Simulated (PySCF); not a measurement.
SnHF2Br, SMILES [SnH]([F])([Br])[F].

Coordinates come from a PBE-D3(BJ)/def2-SVP optimisation. The structure was generated by enumeration; whether it is a known compound was not checked. The def2 effective core potentials stand for the cores of Sn; spin–orbit coupling is left out.

Computed with PySCF with PBE-D3(BJ)/def2-SVP.

Frequencies are harmonic and unscaled.

```
mode  ν (cm⁻¹)  IR (km/mol)  moving atoms (share of kinetic energy)
----  --------  -----------  --------------------------------------
1          113          2.2                F 73 %, Br 14 %, Sn 12 %
2          138         14.6                F 72 %, Br 15 %, Sn 11 %
3          171         18.4                         F 81 %, Sn 18 %
4          265         28.9                        Br 57 %, Sn 40 %
5          514         95.6                                  H 96 %
6          521         36.2                                  H 96 %
7          619         40.0                         F 89 %, Sn 11 %
8          630         51.4                         F 84 %, Sn 16 %
9         1891         58.8                                  H 99 %
```
